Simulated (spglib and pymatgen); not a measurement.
Space group Pnma (No. 62); a = 5.472 Å, b = 7.549 Å, c = 5.333 Å, α = 90.00°, β = 90.00°, γ = 90.00°

```csv
atom,site,symmetry,x,y,z
Ca,4c,.m.,0.0450,0.2500,0.0079
Cr,4b,-1,0.0000,0.0000,0.5000
O,4c,.m.,0.0214,0.7500,0.4229
O,8d,1,0.2971,0.0399,0.2877
```

Problem. List all atoms of the conventional cell.

Solution. 20 atoms, in fractional coordinates:

```tsv
atom	x	y	z
Ca	0.0450	0.2500	0.0079
Ca	0.4550	0.7500	0.5079
Ca	0.5450	0.2500	0.4921
Ca	0.9550	0.7500	0.9921
Cr	0.0000	0.0000	0.5000
Cr	0.0000	0.5000	0.5000
Cr	0.5000	0.0000	0.0000
Cr	0.5000	0.5000	0.0000
O	0.0214	0.7500	0.4229
O	0.4786	0.2500	0.9229
O	0.5214	0.7500	0.0771
O	0.9786	0.2500	0.5771
O	0.2029	0.5399	0.7877
O	0.2029	0.9601	0.7877
O	0.2971	0.0399	0.2877
O	0.2971	0.4601	0.2877
O	0.7029	0.5399	0.7123
O	0.7029	0.9601	0.7123
O	0.7971	0.0399	0.2123
O	0.7971	0.4601	0.2123
```

Structure: Materials Project mp-20772, relaxed with DFT. Analysis: spglib and pymatgen, 0.01 Å.
